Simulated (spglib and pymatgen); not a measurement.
Space group P6₃/mmc (No. 194); a = 6.641 Å, b = 6.641 Å, c = 5.184 Å, α = 90.00°, β = 90.00°, γ = 120.00°

```json
[
 {"atom": "Tm", "site": "2d", "symmetry": "-6m2", "x": "0.6667", "y": "0.3333", "z": "0.2500"},
 {"atom": "Zr", "site": "6h", "symmetry": "mm2", "x": "0.1628", "y": "0.3255", "z": "0.2500"}
]
```

In the conventional cell, repeated periodically, the Tm atom at (0.6667, 0.3333, 0.2500) of the first cell is replaced by Sc; no atom relaxes.

### Question
What space group results, and how do the sites split?

### Answer
Hexagonal, point group -6m2 (order 12, from 24), Pearson symbol hP8. (No energy is implied.) Sites in one of the equivalent settings:

Space group P-6m2 (No. 187); a = b = 6.6408 Å, c = 5.1836 Å, α = β = 90.00°, γ = 120.00°

```json
[
 {"atom": "Sc", "site": "1e", "symmetry": "-6m2", "x": "0.6667", "y": "0.3333", "z": "0.0000"},
 {"atom": "Tm", "site": "1d", "symmetry": "-6m2", "x": "0.3333", "y": "0.6667", "z": "0.5000"},
 {"atom": "Zr", "site": "3k", "symmetry": "mm2", "x": "0.3255", "y": "0.1628", "z": "0.5000"},
 {"atom": "Zr", "site": "3j", "symmetry": "mm2", "x": "0.1628", "y": "0.3255", "z": "0.0000"}
]
```

The structure is the DFT-relaxed one (GGA, GGA+U or r2SCAN) of Materials Project entry mp-1187712. Analysis: spglib and pymatgen, 0.01 Å.
